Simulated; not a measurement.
Dissociation curve of AlB, lowest triplet found (which spin is the ground state isn't settled by this scan).

Methods: NEVPT4(SD) = FIC NEVPT4(SD) on CASSCF(6,8)/aug-cc-pVDZ, frozen core; UCCSDT = CCSDT on UHF/aug-cc-pVDZ, frozen core; CASSCF(6,8)/aug-cc-pVDZ; UKS-BLYP = unrestricted BLYP/aug-cc-pVDZ.

Energies are in eV, each relative to the lowest point of its own curve between 1.70 and 2.20 Å, where full CI is lowest.

| R / Å | NEVPT4(SD) | UCCSDT | CASSCF(6,8) | UKS-BLYP |
|---|---|---|---|---|
| 1.48 | 4.418 | 4.396 | 4.425 | 4.157 |
| 1.60 | 2.334 | 2.310 | 2.328 | 2.172 |
| 1.70 | 1.251 | 1.227 | 1.241 | 1.152 |
| 1.78 | 0.690 | 0.668 | 0.681 | 0.628 |
| 1.88 | 0.266 | 0.244 | 0.258 | 0.236 |
| 1.95 | 0.102 | 0.081 | 0.097 | 0.088 |
| 2.02 | 0.021 | 0.000 | 0.018 | 0.016 |
| 2.08 | 0.000 | 0.148 | 0.000 | 0.000 |
| 2.15 | 0.019 | — | 0.023 | 0.020 |
| 2.20 | 0.055 | — | 0.061 | 0.037 |

At the longest distance, 2.20 Å, CASSCF(6,8) lies highest above its minimum (0.061 eV) and UKS-BLYP lowest (0.037 eV).

A dash means that the run gave no value there, or that the column was ended at a point which the program doubted or which failed a test of continuity chosen for this set; such a test can also cut sound points.

The scan ran from 1.48 to 6.98 Å; beyond the distances shown full CI changes its symmetry label. The unrestricted determinant behind UCCSDT is spin-contaminated at 1.48 to 2.20 Å (<S²> up to 2.8, against 2.00 for a pure triplet).
